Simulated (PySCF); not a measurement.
Gas-phase reaction: 3 SnH₂Cl₂ ⇌ 2 SnH₃Cl + SnCl₄

Computed with PySCF (xtb for GFN2) and rigid-rotor harmonic-oscillator thermochemistry at 1 bar. † marks an energy on the PBE0/def2-TZVP geometry and frequencies; other levels use their own. CCSD(T) freezes the core. All species are closed-shell singlets. Sn: scalar-relativistic def2 core potential, no spin-orbit coupling. SnH₂Cl₂, SnH₃Cl: computed as isolated molecules; such fragments, hydroxides, amides, oligomers or adducts are transient or little studied in the gas. CCSD(T) isn't extrapolated to the basis-set limit.

```tsv
level	ΔH°(298 K), kJ
CCSD(T)/def2-SVP†	___
CCSD(T)/def2-TZVPP†	___
GFN2-xTB	7
PBE/def2-TZVP†	21
PBE0/def2-QZVP†	23
PBE0/def2-SVP†	___
ωB97M-V/def2-TZVP†	19
```

Task: What belongs in the gaps?

Result: 
- CCSD(T)/def2-SVP†, ΔH°(298 K), kJ: 13
- CCSD(T)/def2-TZVPP†, ΔH°(298 K), kJ: 16
- PBE0/def2-SVP†, ΔH°(298 K), kJ: 23
